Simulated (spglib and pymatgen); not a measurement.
```
CELL_PARAMETERS angstrom
      5.10920     0.00000     0.00000
     -2.55460     4.42470     0.00000
      0.00000     0.00000     7.50024
ATOMIC_POSITIONS crystal
  Ba 0.00000 0.00000 0.00000
  Be 0.66667 0.33333 0.29752
  Be 0.33333 0.66667 0.70248
  P  0.33333 0.66667 0.29203
  P  0.66667 0.33333 0.70797
  O  0.66667 0.33333 0.50762
  O  0.33333 0.66667 0.49238
  O  0.49580 0.99160 0.21160
  O  0.50420 0.00840 0.78840
  O  0.00840 0.50420 0.21160
  O  0.99160 0.49580 0.78840
  O  0.49580 0.50420 0.21160
  O  0.50420 0.49580 0.78840
```

Task: Give the reciprocal lattice vectors (with 2π) and the volume of the Brillouin zone.

Result: rows in 1/Å:
```
1.2298  0.7100  0.0000
0.0000  1.4200  0.0000
0.0000  0.0000  0.8377
```

Zone volume 1.463 Å⁻³.

Task: Reduce the Γ-centred 10×10×6 Monkhorst–Pack mesh by symmetry and time reversal: how many points are left?

Result: 72 of 600.

Coordinates from mp-1227988 of the Materials Project (computed, not measured). By spglib and pymatgen, symprec 0.01 Å.
